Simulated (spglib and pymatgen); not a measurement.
**YSiRh in Pnma**

Space group Pnma (No. 62); a = 6.894 Å, b = 4.232 Å, c = 7.404 Å, α = β = γ = 90.00°

```json
[
 {"atom": "Y", "site": "4c", "symmetry": ".m.", "x": "0.0005", "y": "0.7500", "z": "0.1900"},
 {"atom": "Si", "site": "4c", "symmetry": ".m.", "x": "0.2977", "y": "0.2500", "z": "0.1035"},
 {"atom": "Rh", "site": "4c", "symmetry": ".m.", "x": "0.1523", "y": "0.2500", "z": "0.4319"}
]
```

All Si atoms are moved by 0.15 Å along [110], the rest is kept.

Give the symmetry of the changed crystal and its independent sites.

Monoclinic, point group m (order 2, from 8), Pearson symbol mP12. (No energy is implied.) Sites in one of the equivalent settings:

Space group Pc (No. 7); a = 4.2321 Å, b = 7.4042 Å, c = 6.8939 Å, α = 90.00°, β = 90.00°, γ = 90.00°

```json
[
 {"atom": "Y", "site": "2a", "symmetry": "1", "x": "0.2500", "y": "0.0600", "z": "0.4995"},
 {"atom": "Y", "site": "2a", "symmetry": "1", "x": "0.7500", "y": "0.5600", "z": "0.0005"},
 {"atom": "Si", "site": "2a", "symmetry": "1", "x": "0.7315", "y": "0.1465", "z": "0.1838"},
 {"atom": "Si", "site": "2a", "symmetry": "1", "x": "0.2315", "y": "0.6465", "z": "0.2791"},
 {"atom": "Rh", "site": "2a", "symmetry": "1", "x": "0.7500", "y": "0.1819", "z": "0.8477"},
 {"atom": "Rh", "site": "2a", "symmetry": "1", "x": "0.2500", "y": "0.3181", "z": "0.1523"}
]
```

Structure: Materials Project mp-19728, relaxed with DFT. Worked out with spglib and pymatgen to 0.01 Å.
